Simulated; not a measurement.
DFT, LDA, plane waves, the program's default PAW files, spin-polarised: CrCl3, supercell, atoms displaced (from the phase in space group 148, mp-567504) (Cl12Cr4), 16 atoms, spin-polarised from a ferromagnetic start (4 μB on Cr). Basis and mesh were picked for this test and aren't claimed converged.

```json
{
 "cell": "6.89, 13.79, 6.89 Å; 51.6, 51.6, 51.6°",
 "distance_to_the_nearest_atom": "2.29 to 2.36 Å",
 "task": "single point",
 "k mesh": "4×2×4",
 "hamiltonian.xc": "lda",
 "kind_of_files": "paw",
 "scf.occupations.method": "gaussian",
 "scf.occupations.width": "0.05 eV",
 "output.forces": "true",
 "magnetization.spin_polarized": "true",
 "binding of workers (--pin)": "off",
 "k-point pools (--kpoint-pools)": "1",
 "memory maximum (--max-ram)": "8GiB",
 "accuracy": "medium (default)",
 "basis.precision": "auto (default)",
 "basis.xc_grid": "1 (default)",
 "scf.eigensolver.kind": "auto (default)",
 "scf.convergence.dr2_threshold": "1e-07 (default)",
 "scf.lower_state_search": "light (default)",
 "k-points after symmetry (for each spin)": "20",
 "bands_at_the_start": "94",
 "electrons": "140",
 "plane waves at Γ": "7251",
 "cutoff (eV)": "420",
 "FFT grid": "48×96×48",
 "symmetry_operations": "1"
}
```

Settings of this run: scf.mixing.algorithm = anderson, scf.mixing.preconditioner = auto, scf.mixing.ndim = 1; 4 threads.

| iteration | dr2 (eV) | Hψ |
|---|---|---|
| 1 | 4.59e1 | 16078 |
| 2 | 7.57e0 | 8096 |
| 3 | 2.79e0 | 4271 |
| 4 | 1.25e0 | 4568 |
| 5 | 6.07e-1 | 4268 |
| 6 | 3.16e-1 | 4268 |
| 7 | 1.74e-1 | 4283 |
| 8 | 9.94e-2 | 4268 |
| 9 | 5.89e-2 | 4283 |
| 10 | 3.56e-2 | 4157 |
| 11 | 2.19e-2 | 3775 |
| 12 | 1.38e-2 | 3760 |
| 13 | 8.59e-3 | 3790 |
| 14 | 5.46e-3 | 3820 |
| … | … | … |
| 23 | 1.46e-4 | 3760 |
| 24 | 1.02e-4 | 3760 |
| 25 | 7.08e-5 | 3760 |
| 26 | 4.95e-5 | 3760 |
| 27 | 3.47e-5 | 3760 |
| 28 | 2.44e-5 | 3760 |
| 29 | 1.72e-5 | 3760 |
| 30 | 1.21e-5 | 3760 |
| … | … | … |
| 38 | 7.81e-7 | 3760 |
| 39 | 5.51e-7 | 3760 |
| 40 | 3.93e-7 | 3760 |
| 41 | 2.81e-7 | 3760 |
| 42 | 2.01e-7 | 3760 |
| 43 | 1.43e-7 | 3760 |
| 44 | 1.03e-7 | 3760 |
| 45 | 7.36e-8 | 6080 |

It converged after 45 SCF iterations.

### Question
The cycle is slow. Which setting should be changed?

### Answer
One answer among several that fit: scf.mixing.ndim = not set (16 SCF iterations) or scf.mixing.ndim = 16 (16 SCF iterations) or scf.mixing.ndim = 4 (17 SCF iterations), all else kept. With more settings changed, the fewest of all runs of this system: scf.mixing.algorithm = auto (default), scf.mixing.preconditioner = ldos, scf.mixing.ndim = not set (11). In that run the program took: scf.eigensolver.kind band_cg, --slots 4. The first change moves the result by: energy under 0.001 meV/atom, forces (largest component) 0.011 meV/Å, magnetization equal as printed, absolute magnetization under 0.001 μB/atom. Counts are of single runs.

Keys are those of the program.
